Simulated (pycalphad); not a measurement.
**Effect of Ti content in Mo-Ti**

Source of the numbers: pycalphad with the COST 507 light-alloy database (1999); pressure 1 atm. The data set is of 1999 and partly superseded. Amounts are mole fractions of atoms. Diffusion is slow at the low end, where real alloys seldom reach equilibrium.

One of these alloys has its liquidus at 2741 K, its solidus at 2656 K, and holds bcc 1.00 at 1075 K. Which?
(A) Mo-82.5Ti (at.%)
(B) Mo-20.62Ti (at.%)
(C) Mo-41.25Ti (at.%)
(D) Mo-61.87Ti (at.%)

B, Mo-20.62Ti (at.%). The others: Mo-41.25Ti (at.%), liquidus 2557, solidus 2417; Mo-61.87Ti (at.%), liquidus 2343, solidus 2211; Mo-82.5Ti (at.%), liquidus 2106, solidus 2048
